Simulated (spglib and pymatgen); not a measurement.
Sc2Ge4Mo3 structure problem

Input:

```xyz
36
Lattice="6.7343 0.0000 0.0000 0.0000 12.9082 0.0000 0.0000 0.0000 6.9319" Properties=species:S:1:pos:R:3 pbc="T T T"
Sc     3.2981     5.2631     4.6692
Sc     3.4363     7.6451     2.2627
Sc     0.0691     7.6451     1.2032
Sc     6.6652     5.2631     5.7287
Sc     6.6652     1.1910     5.7287
Sc     0.0691    11.7172     1.2032
Sc     3.4363    11.7172     2.2627
Sc     3.2981     1.1910     4.6692
Ge     4.5668     7.0303     6.6578
Ge     2.1675     5.8779     0.2742
Ge     5.5347     5.8779     3.1918
Ge     1.1997     7.0303     3.7401
Ge     1.1997    12.3320     3.7401
Ge     5.5347     0.5762     3.1918
Ge     2.1675     0.5762     0.2742
Ge     4.5668    12.3320     6.6578
Ge     3.1279     3.2271     2.6185
Ge     3.6064     9.6812     4.3134
Ge     0.2393     9.6812     6.0845
Ge     6.4951     3.2271     0.8474
Ge     4.6433     3.2271     5.9070
Ge     2.0911     9.6812     1.0249
Ge     5.4582     9.6812     2.4411
Ge     1.2761     3.2271     4.4909
Mo     4.4688     4.8346     1.1192
Mo     2.2655     8.0736     5.8128
Mo     5.6327     8.0736     4.5851
Mo     1.1017     4.8346     2.3468
Mo     1.1017     1.6195     2.3468
Mo     5.6327    11.2887     4.5851
Mo     2.2655    11.2887     5.8128
Mo     4.4688     1.6195     1.1192
Mo     5.5988     3.2271     3.4662
Mo     1.1355     9.6812     3.4657
Mo     4.5027     9.6812     0.0003
Mo     2.2316     3.2271     6.9317
```

### Question
Reduce this cell to its standard setting and name the space group.

### Answer
Orthorhombic, point group mmm, Pearson symbol oP36; the primitive cell holds 36 atoms. Sites, in one of the equivalent choices of origin:

Space group Pnma (No. 62); a = 6.7343 Å, b = 12.9082 Å, c = 6.9319 Å, α = β = γ = 90.00°

```csv
atom,site,symmetry,x,y,z
Sc,8d,1,0.0103,0.5923,0.1736
Ge,8d,1,0.3219,0.0446,0.0395
Ge,4c,.m.,0.4645,0.2500,0.3778
Ge,4c,.m.,0.1895,0.2500,0.6479
Mo,8d,1,0.1636,0.1255,0.3386
Mo,4c,.m.,0.3314,0.2500,0.0000
```

The structure is the DFT-relaxed one (GGA, GGA+U or r2SCAN) of Materials Project entry mp-1199518. Analysis: spglib and pymatgen, 0.01 Å.
